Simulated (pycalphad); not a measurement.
An equivalent pycalphad script:

```python
from pycalphad import Database, equilibrium, calculate, variables as v
import numpy as np
db = Database('COST507.tdb')
comps = ['AL', 'MG', 'LI', 'VA']
phases = ['AL12MG17', 'AL2LI3', 'AL4LI9', 'ALLI', 'ALLIMG_TAU', 'ALMG_BETA', 'ALMG_EPS', 'ALMG_GAMMA', 'BCC_A2', 'FCC_A1', 'HCP_A3', 'LIQUID']
eq = equilibrium(db, comps, phases, {v.X('MG'): 0.0302, v.X('LI'): 0.0051, v.T: np.arange(1100, 349, -40), v.P: 101325, v.N: 1}, output=['HM', 'SM'])
```

Computed with pycalphad from the COST 507 light-alloy database (1999), at 1 atm. The database dates from 1999; later assessments differ in places, in temperatures and in the compounds included. Phase fractions are per mole of atoms. Kinetics are ignored, which matters at the lower temperatures.

Results at three of the temperatures:

```
T = 1100.00 K, P = 101325 Pa, N = 1 mol of atoms
G = -51995 J/mol, H = 33695 J/mol, S = 77.90 J/(mol K)  (SER reference)
chemical potentials (J/mol): Al -50516, Mg -89057, Li -112343
phase             fraction      x(Al)      x(Mg)      x(Li)
LIQUID              1.0000     0.9647     0.0302     0.0051
```

```
T = 620.00 K, P = 101325 Pa, N = 1 mol of atoms
G = -21768 J/mol, H = 8673 J/mol, S = 49.10 J/(mol K)  (SER reference)
chemical potentials (J/mol): Al -21108, Mg -35347, Li -66183
phase             fraction      x(Al)      x(Mg)      x(Li)
FCC_A1              1.0000     0.9647     0.0302     0.0051
```

```
T = 540.00 K, P = 101325 Pa, N = 1 mol of atoms
G = -17992 J/mol, H = 6441 J/mol, S = 45.25 J/(mol K)  (SER reference)
chemical potentials (J/mol): Al -17437, Mg -28694, Li -59649
phase             fraction      x(Al)      x(Mg)      x(Li)
FCC_A1              1.0000     0.9647     0.0302     0.0051
```

Changes of the phase set, refined by bisection:

```csv
T (°C),phases above,phases below
646.7,LIQUID,FCC_A1 + LIQUID
616.0,FCC_A1 + LIQUID,FCC_A1
174.2,FCC_A1,ALMG_BETA + FCC_A1
```

Database names, with the compositions (at.%) that they take in these runs: ALMG_BETA: Al 61 Mg 39. FCC_A1 is fcc.
